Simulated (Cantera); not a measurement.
Predominance diagram of Li at 1550 K against the partial pressures of O2 and F2 (log10, bar). Source: NASA polynomial tables (part measured, part estimated), evaluated in Cantera. Candidates: Li(l), LiF(l), Li2O(s). Only these pure phases compete in this equilibrium. Not in the tables: the peroxide.

Question: Which phase is stable at these pairs, and which metal-bearing vapour leads over it? (-7.9, -2.2); (-11.1, -27); (-12.6, -9); (-12.6, -15.8); (-15, -20.2); (-3.2, -11.2); (-11.8, -9)

Answer: 
```csv
log p(O2),log p(F2),phase,chief vapour,log p (bar)
-7.9,-2.2,LiF(l),LiF,-1.8
-11.1,-27,Li2O(s),LiF,-2.9
-12.6,-9,LiF(l),LiF,-1.8
-12.6,-15.8,LiF(l),LiF,-1.8
-15,-20.2,LiF(l),LiF,-1.8
-3.2,-11.2,LiF(l),LiF,-1.8
-11.8,-9,LiF(l),LiF,-1.8
```
